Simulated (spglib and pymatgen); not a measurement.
**MgH₂ in Pnma**

Space group Pnma (No. 62); a = 5.301 Å, b = 3.113 Å, c = 5.997 Å, α = β = γ = 90.00°

```json
[
 {"atom": "Mg", "site": "4c", "symmetry": ".m.", "x": "0.2485", "y": "0.2500", "z": "0.1033"},
 {"atom": "H", "site": "4c", "symmetry": ".m.", "x": "0.0226", "y": "0.7500", "z": "0.3331"},
 {"atom": "H", "site": "4c", "symmetry": ".m.", "x": "0.3609", "y": "0.2500", "z": "0.4253"}
]
```

Task: What layers does a cut along (100) meet, and what is the surface unit cell?

Result: Surface mesh 3.113 Å × 5.997 Å, angle 90.0°, area 18.67 Å². The stacking repeats (up to a lateral shift) every 5.301 Å. Layers (atoms within 0.1 Å grouped), per mesh:

```json
[
 {"layer": "1", "height (Å)": "0.00", "atoms": "H", "gap to next (Å)": "0.24"},
 {"layer": "2", "height (Å)": "0.24", "atoms": "H", "gap to next (Å)": "0.62"},
 {"layer": "3", "height (Å)": "0.86", "atoms": "H", "gap to next (Å)": "0.59"},
 {"layer": "4", "height (Å)": "1.45", "atoms": "Mg2", "gap to next (Å)": "0.59"},
 {"layer": "5", "height (Å)": "2.03", "atoms": "H", "gap to next (Å)": "0.62"},
 {"layer": "6", "height (Å)": "2.65", "atoms": "H", "gap to next (Å)": "0.24"},
 {"layer": "7", "height (Å)": "2.89", "atoms": "H", "gap to next (Å)": "0.62"},
 {"layer": "8", "height (Å)": "3.51", "atoms": "H", "gap to next (Å)": "0.59"},
 {"layer": "9", "height (Å)": "4.10", "atoms": "Mg2", "gap to next (Å)": "0.59"},
 {"layer": "10", "height (Å)": "4.68", "atoms": "H", "gap to next (Å)": "0.62"}
]
```

Structure: Materials Project mp-23712, relaxed with DFT. Worked out with spglib and pymatgen to 0.01 Å.
